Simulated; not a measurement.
Output of an unnamed-code run (abridged):

```
WARN dft: RAYON_NUM_THREADS=1 ignored (pool sized by the plan → 1); use --threads N
Pseudopotentials: kind: paw
Pseudopotential: Bi, paw, valence charge 15
Pseudopotential: Rh, paw, valence charge 17
Pseudopotential: O, paw, valence charge 6
Crystal: 5 atoms, lattice volume = 55.027 Å³
Basis set: ecut = 500 eV, 1365 PW (Γ), exchange–correlation on 120×120×120 points (64 copies of the dense FFT grid, shifted against one another)
Bands: 30, of which v1, the nominal top of the filled ones, is band 25 counted from 1 (24 counted from 0)
Symmetry: 1 space group operations
Space group: P1 (ITA 1), of the structure as read, at distance tolerance 3.8e-5 Å
k-points: 112 of 216 (time reversal used)
PAW frozen core: Bi, regenerated for the run's functional
PAW frozen core: Rh, regenerated for the run's functional
PAW frozen core: O, regenerated for the run's functional
Initial density: superposition of atomic densities (neutral atoms: chi_scale 0, normalization atom), corrected by the library's trained network
Initial wavefunctions: pseudopotential atomic-orbital guess
Eigensolver: davidson
Functional: x = r2scan, c = r2scan; τ floored in thin density (d = 2e-4 eV/Å³)
SCF iter   1: F=—  HF=-20527.128154 eV  |F-HF|=—  |Δ(HF+E_count)|=         —  Δρ=1.99e-2  dr2=1.33e-1  dr2_τ=3.81e-1  ethr=1.77e-3  ⟨swp⟩=5.6  Hψ=13605  notcnv=0
all-band conjugate gradients solve this SCF's bands
preconditioner: auto → Kerker (q_TF=auto, 2.685 Å⁻¹)
SCF iter   2: F=—  HF=-20527.260342 eV  |F-HF|=—  |Δ(HF+E_count)|=   1.32e-1  Δρ=1.22e-2  dr2=4.63e-2  dr2_τ=2.31e-3  ethr=2.66e-4  ⟨swp⟩=2.0  Hψ=6479  notcnv=0  defer=10
SCF iter   3: F=—  HF=-20527.257683 eV  |F-HF|=—  |Δ(HF+E_count)|=   2.66e-3  Δρ=2.04e-3  dr2=1.38e-3  dr2_τ=2.57e-4  ethr=9.26e-5  ⟨swp⟩=2.3  Hψ=4591  notcnv=0  defer=10
SCF iter   4: F=—  HF=-20527.257786 eV  |F-HF|=—  |Δ(HF+E_count)|=   1.02e-4  Δρ=8.42e-4  dr2=6.34e-4  dr2_τ=6.02e-5  ethr=2.76e-6  ⟨swp⟩=2.0  Hψ=6046  notcnv=0  defer=10
SCF iter   5: F=—  HF=-20527.257693 eV  |F-HF|=—  |Δ(HF+E_count)|=   9.26e-5  Δρ=3.58e-4  dr2=8.90e-5  dr2_τ=6.75e-6  ethr=1.27e-6  ⟨swp⟩=2.4  Hψ=4863  notcnv=0  defer=10
SCF iter   6: F=—  HF=-20527.257687 eV  |F-HF|=—  |Δ(HF+E_count)|=   6.46e-6  Δρ=2.25e-4  dr2=1.90e-5  dr2_τ=3.53e-6  ethr=1.78e-7  ⟨swp⟩=2.0  Hψ=4988  notcnv=0  defer=10
SCF iter   7: F=—  HF=-20527.257685 eV  |F-HF|=—  |Δ(HF+E_count)|=   1.59e-6  Δρ=4.54e-5  dr2=7.86e-7  dr2_τ=8.31e-8  ethr=3.81e-8  ⟨swp⟩=2.0  Hψ=4842  notcnv=0  defer=10
SCF iter   8: F=—  HF=-20527.257685 eV  |F-HF|=—  |Δ(HF+E_count)|=   4.56e-7  Δρ=2.39e-5  dr2=2.07e-7  dr2_τ=2.35e-8  ethr=1.57e-9  ⟨swp⟩=2.0  Hψ=5157  notcnv=0  defer=10
SCF iter   9: F=-20527.257685 eV  HF=-20527.257685 eV  |F-HF|=1.42e-8  |Δ(HF+E_count)|=   1.94e-8  Δρ=6.70e-6  dr2=2.57e-8  dr2_τ=2.29e-9  ethr=2.00e-10  ⟨swp⟩=5.5  Hψ=13231  notcnv=0
SCF 1 converged in 9 iterations: F = -20527.257685 eV  dr2 = 2.57e-8
SCF converged after 9 iterations
Free energy (F): -20527.257685 eV
Harris-Foulkes:  -20527.257685 eV  (|F-HF|=1.42e-8)
Internal energy: -20527.229424 eV  (E = F + TS)
E sigma→0 (E₀):  -20527.243555 eV
Entropy (-TS):   -0.028261 eV (-5.652 meV/atom)
Fermi energy:    16.762627 eV
--- Per-component energies (eV) ---
  E_band       = -145.710122
  E_kinetic    = 1414.436338
  E_local      = -3994.661099  (includes V_loc(G=0)·N_el)
  E_nonlocal   = 1066.195319
  E_hartree    = 1395.111553
  E_xc         = -581.991730
  E_vxc        = -790.882898  (∫ρ·V_xc dr)
  E_paw        = -14773.424406  (= ΣΔE_a)
  E_vpaw       = -681.863458  (= ΣTr[D̂ρ^β])
  E_aug_tail   = 0.003476  (compensation charges beyond the density's cutoff)
  E_vtau       = 50.834559  (kinetic-family band-sum trace: ∫τ·v_τ [+ j·A + Jᵃ·Aᵃ] dr)
  E_ewald      = -5053.308641
  E_core_change = 0.409765  (= ΣΔE_core)
  E_smearing   = -0.028261  (= −TS)
  E_closure    = -0.000000  (closes the sum)
  Σ components = -20527.257685   (vs F -20527.257685, Δ=0.00e0)
--- Forces (eV/Å), atoms counted from 1 ---
  atom   1  Bi    -0.12689825    -0.29932867    -0.14638537
  atom   2  Rh     2.40599222     3.13278867     0.55678605
  atom   3  O     -2.24221400     0.13926736     0.13378367
  atom   4  O     -0.14287262     0.15645330    -0.47809915
  atom   5  O      0.10600575    -3.12912248    -0.06609809
  max |Σ_I F_I| component: 5.82e-5 eV/Å
--- Stress (GPa, compression-positive) ---
       30.670689      -0.501529      -0.038638
       -0.501527      32.548093      -0.032773
       -0.038635      -0.032774      28.856022
  P = ⅓ Tr σ = 30.6916 GPa (306.916 kbar)
  The stress holds the Pulay correction. Without it, at fixed plane waves, as pw.x and ABINIT print it: P = 30.5747 GPa
--- Band table (eV; the first three rows and the last of 112) ---
  k-point 0: bands = ["-65.2406", "-32.4717", "-32.4226", "-32.4026", "-8.7498", "-8.7487", "-8.6446", "-8.6421", "-8.6420", "-5.7539", "-4.1409", "-4.0906", "5.7365", "9.4388", "9.4620", "9.4768", "11.9028", "11.9977", "12.3163", "12.4904", [...]
  k-point 1: bands = ["-65.2406", "-32.4715", "-32.4235", "-32.4069", "-8.7402", "-8.7316", "-8.6505", "-8.6482", "-8.6418", "-5.5970", "-4.1511", "-4.0411", "5.3181", "9.3986", "9.4961", "9.5790", "11.3936", "11.4806", "12.0547", "12.2498", [...]
  k-point 2: bands = ["-65.2406", "-32.4709", "-32.4276", "-32.4128", "-8.7229", "-8.6955", "-8.6626", "-8.6604", "-8.6408", "-5.2519", "-4.1757", "-3.9481", "4.7137", "8.3418", "9.5088", "9.5497", "10.9086", "10.9707", "12.0887", "12.1588", [...]
  k-point 111: bands = ["-65.2402", "-32.4904", "-32.4413", "-32.4214", "-8.7433", "-8.7410", "-8.7406", "-8.6199", "-8.6184", "-3.6007", "-3.5589", "-3.5202", "5.5494", "7.0970", "7.1241", "7.1456", "7.5887", "7.6195", "8.0812", "13.6863", [...]
```

The structure:

```
CELL_PARAMETERS angstrom
      3.80357     0.00000     0.00000
      0.00000     3.80357     0.00000
      0.00000     0.00000     3.80357
ATOMIC_POSITIONS crystal
  Bi 0.00478 0.99719 0.00367
  Rh 0.48997 0.48768 0.49445
  O  0.00864 0.49987 0.51053
  O  0.48856 0.50222 0.99848
  O  0.50805 0.01304 0.49287
```

**Question.** What input produced this log?

**Answer.** Other spellings and defaults could give the same log, and not every line can be read from it. The input that was run (DFT, r2SCAN, plane waves, default PAW files made with PBE):

Input for the unnamed code:
```yaml
# BiRhO3
crystal:
  lattice:
    - [3.80357400, 0.00000000, 0.00000000]
    - [0.00000000, 3.80357400, 0.00000000]
    - [0.00000000, 0.00000000, 3.80357400]
  atoms:
    - { symbol: Bi, position: [0.00477600, -0.00280800, 0.00366800] }
    - { symbol: Rh, position: [0.48997400, 0.48767700, 0.49445100] }
    - { symbol: O, position: [0.00863900, 0.49987100, 0.51053100] }
    - { symbol: O, position: [0.48856400, 0.50222000, -0.00151800] }
    - { symbol: O, position: [0.50804700, 0.01304000, 0.49286800] }
basis:
  ecutwfc: 500.0
kpoints:
  mp_grid:
    grid: [6, 6, 6]
hamiltonian:
  xc: r2scan
  pseudopotentials:
    kind: paw
scf:
  occupations:
    method: fermi_dirac
    width: 0.1
output:
  forces: true
  eigenvalues: true
  stress: true
```

The starting cell was generated: these elements placed on a structure prototype, without a prior relaxation; it need not be a known phase or ordering of this composition. Its atoms were displaced at random. Spin-orbit coupling is off. Spin polarisation is off. With a pressure of about 31 GPa the cell is away from its equilibrium volume at this level. Forces in this geometry exceed 1 eV/Å. The unnamed code's pressure includes its estimate of the finite-basis (Pulay) stress.

The unnamed code is an electronic-structure program.
